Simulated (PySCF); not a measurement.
Gas-phase reaction: 2 MgH2 + C4H2 → 2 Mg + C4H6 (butadiene)

Method: PySCF energies (xtb for GFN2) plus ideal-gas RRHO corrections (1 bar). † marks an energy on the PBE0/def2-TZVP geometry and frequencies; other levels use their own. CCSD(T) freezes the core. All species are closed-shell singlets. B3LYP is the form with VWN-RPA correlation. For Mg the outer core is correlated in a valence basis, which is rough. MgH2: computed as isolated molecules; such fragments, hydroxides, amides, oligomers or adducts are transient or little studied in the gas. CCSD(T) isn't extrapolated to the basis-set limit; its ΔH°(298 K) is -403.0 kJ in def2-SVP and -386.6 kJ in def2-TZVPP. The harmonic model lacks anharmonicity and excited electronic states, which grow with temperature; levels with a mode under 35 cm⁻¹ are left out. Internal rotation in C4H6 (butadiene) is treated as a harmonic vibration of one conformer, which makes the entropy rough.

ΔH° and ΔS° at 298 K: B3LYP/def2-TZVP† -365 kJ, -62 J/K; BLYP/def2-TZVP† -341 kJ, -62 J/K; CCSD(T)/def2-SVP† -403 kJ, -62 J/K; CCSD(T)/def2-TZVPP† -387 kJ, -62 J/K; GFN2-xTB 210 kJ, -78 J/K.

Task: With the heat capacities included, give log10 K (1 bar) at 500, 1400, 1600, 2000, 2500 K from B3LYP/def2-TZVP†, BLYP/def2-TZVP†, CCSD(T)/def2-SVP†, CCSD(T)/def2-TZVPP†, GFN2-xTB.

Result: 
```
T (K)  B3LYP/def2-TZVP†  BLYP/def2-TZVP†  CCSD(T)/def2-SVP†  CCSD(T)/def2-TZVPP†  GFN2-xTB
-----  ----------------  ---------------  -----------------  -------------------  --------
500                34.8             32.2               38.7                 37.0     -26.3
1400                9.3              8.4               10.7                 10.1     -13.2
1600                7.5              6.7                8.8                  8.2     -12.4
2000                5.0              4.4                6.0                  5.6     -11.2
2500                3.0              2.5                3.8                  3.4     -10.2
```
